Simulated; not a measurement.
# A thicker film of SrHfO3 (001), SrO faces from four thinner ones

In a field along its normal an insulating film takes a dipole p. Written as a length, p/(ε₀AE), it should grow by 1 − 1/ε for each ångström added.

**Method.** Plane waves with PAW datasets (the program's set soft_2), PBEsol; perovskite films relaxed at a bulk in-plane lattice constant near the measured one, then held in weak fields of both signs with a dipole correction (A is the cell's area, E the outer field).

| run | distance between the outer atoms (Å) | p/(ε₀AE) (Å) |
| --- | --- | --- |
| 2 units | 8.263 | 8.561 |
| 3 units | 12.381 | 11.714 |
| 4 units | 16.497 | 14.900 |
| 5 units | 20.613 | 18.093 |
| 6 units | 24.730 | ? |

Q: Estimate the withheld value from the rows shown.

A least-squares line through the 4 rows shown has slope 0.7720 and intercept 2.1705; no row lies more than 0.015 Å off it. That slope means ε = 1/(1 − 0.7720) = 4.39. At 24.730 it gives 0.7720 × 24.730 + 2.1705 = 21.262 Å, beyond the rows fitted. Rounding and scatter of the rows alone allow about ±0.024 Å there.

The run itself gives 21.289 Å: a miss of +0.027 Å, or 0.1 % of the value. The length is met to within 1 %, though ε is more sensitive than the length: the two thickest films give ε = 4.47.

**Limits.** This is the electronic response alone. A unit is one step of the cut along the normal (a plane, a pair of planes or a cell), and the layers relax along it, away from their bulk spacing where the functional's lattice constant differs from the one held.

Measured cost of this study's runs, whether or not they are used above (PBEsol, k-mesh 6×6×1, cutoff 420 eV), all on 4 threads of Arm Neoverse V1, shared host:

| run | formula | atoms | runs | wall time |
| --- | --- | --- | --- | --- |
| relaxation of atoms | Sr3Hf2O7 | 12 | 3 | 49 to 58 s each |
| SCF | Sr3Hf2O7 | 12 | 3 | 13 to 17 s each |
| relaxation of atoms | Sr4Hf3O10 | 17 | 1 | 2 min |
| SCF | Sr4Hf3O10 | 17 | 3 | 27 to 34 s each |
| relaxation of atoms | Sr5Hf4O13 | 22 | 3 | 2.7 to 3 min each |
| SCF | Sr5Hf4O13 | 22 | 3 | 46 to 56 s each |
| relaxation of atoms | Sr6Hf5O16 | 27 | 3 | 3.9 to 4.8 min each |
| SCF | Sr6Hf5O16 | 27 | 3 | 65 to 78 s each |
| relaxation of atoms | Sr7Hf6O19 | 32 | 1 | 5.7 min |
| SCF and DOS | Sr7Hf6O19 | 32 | 1 | 99 s |
| SCF | Sr7Hf6O19 | 32 | 2 | 1.9 min each |
